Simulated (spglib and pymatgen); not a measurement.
Simulated powder pattern, Co Kα, λ = 1.79026 Å (kinematic, ideal powder, no thermal factors, no anomalous dispersion; the 14 strongest lines at most, above 1 %, up to 2θ = 90°):

```csv
2θ (°),I/Imax (%)
7.06,62
21.28,39
29.88,23
34.41,100
36.59,78
38.10,77
45.89,58
51.03,20
54.36,33
55.07,31
62.04,46
65.94,31
67.95,27
81.07,19
```

### Question
Pick the candidate that matches the pattern.
A. BaPr2Ti3O10, Cmcm (No. 63), a = 3.9343 Å, b = 28.6620 Å, c = 7.7046 Å, α = β = γ = 90.00°
B. BaLa2Ti3O10, Cmc2₁ (No. 36), a = 3.9191 Å, b = 29.0911 Å, c = 7.7450 Å, α = β = γ = 90.00°
C. La4Ti3(SO2)4, C2 (No. 5), a = 18.6474 Å, b = 3.8951 Å, c = 18.0229 Å, α = γ = 90.00°, β = 110.06°
D. BaSm2Ti3O10, Cmcm (No. 63), a = 3.9049 Å, b = 28.5599 Å, c = 7.6588 Å, α = β = γ = 90.00°

### Answer
B, BaLa2Ti3O10, Cmc2₁ (No. 36), a = 3.9191 Å, b = 29.0911 Å, c = 7.7450 Å, α = β = γ = 90.00°

Other candidates: La4Ti3(SO2)4, DFT-relaxed, Materials Project mp-1223217; BaSm2Ti3O10, DFT-relaxed, Materials Project mp-1197030; BaPr2Ti3O10, DFT-relaxed, Materials Project mp-557074.

Structure: Materials Project mp-1204676, relaxed with DFT. By spglib and pymatgen, symprec 0.01 Å.
